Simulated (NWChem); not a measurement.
Molecule: CH5FOSi2; SMILES F[Si@H]1C[SiH2]O1

```xyz
10

F     -0.0879    -2.0597    -0.6198
Si     0.0050    -0.8530     0.4559
C      1.3655     0.3866     0.0645
Si    -0.1009     1.5524    -0.2473
O     -1.1829     0.2988     0.1685
H     -0.0944    -1.4773     1.7959
H      2.0255     0.6624     0.9008
H      1.9803     0.1331    -0.8125
H     -0.2926     2.0136    -1.6507
H     -0.2151     2.7051     0.6898
```
Atoms are numbered in this order, from 1.

Program: NWChem. The geometry was optimised at PBE0/def2-SVP.

For level PW6B95/def2-TZVP:

```yaml
highest occupied level (eV): -8.59
orbital gap (eV): 8.23
dipole (D): 2.39
```

**Question.** How do the values read with level Hartree-Fock/def2-TZVP instead?

**Answer.** The highest occupied level (eV) comes out as -11.48. The orbital gap (eV) is 14.16 and the dipole (D) is 2.60.
